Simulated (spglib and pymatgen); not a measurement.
Yb(Ni₂As)₂ in P4₂/mnm

Space group P4₂/mnm (No. 136); a = b = 7.209 Å, c = 3.740 Å, α = β = γ = 90.00°

| atom | site | symmetry | x | y | z |
|---|---|---|---|---|---|
| Yb | 2b | m.mm | 0.0000 | 0.0000 | 0.5000 |
| Ni | 8i | m.. | 0.0894 | 0.3459 | 0.0000 |
| As | 4g | m.2m | 0.2826 | 0.2826 | 0.5000 |

List all atoms of the conventional cell.

14 atoms, in fractional coordinates:

```json
[
 {"atom": "Yb", "x": "0.0000", "y": "0.0000", "z": "0.5000"},
 {"atom": "Yb", "x": "0.5000", "y": "0.5000", "z": "0.0000"},
 {"atom": "Ni", "x": "0.0894", "y": "0.3459", "z": "0.0000"},
 {"atom": "Ni", "x": "0.1541", "y": "0.5894", "z": "0.5000"},
 {"atom": "Ni", "x": "0.3459", "y": "0.0894", "z": "0.0000"},
 {"atom": "Ni", "x": "0.4106", "y": "0.8459", "z": "0.5000"},
 {"atom": "Ni", "x": "0.5894", "y": "0.1541", "z": "0.5000"},
 {"atom": "Ni", "x": "0.6541", "y": "0.9106", "z": "0.0000"},
 {"atom": "Ni", "x": "0.8459", "y": "0.4106", "z": "0.5000"},
 {"atom": "Ni", "x": "0.9106", "y": "0.6541", "z": "0.0000"},
 {"atom": "As", "x": "0.2174", "y": "0.7826", "z": "0.0000"},
 {"atom": "As", "x": "0.2826", "y": "0.2826", "z": "0.5000"},
 {"atom": "As", "x": "0.7174", "y": "0.7174", "z": "0.5000"},
 {"atom": "As", "x": "0.7826", "y": "0.2174", "z": "0.0000"}
]
```

Coordinates from mp-1104102 of the Materials Project (computed, not measured). Worked out with spglib and pymatgen to 0.01 Å.
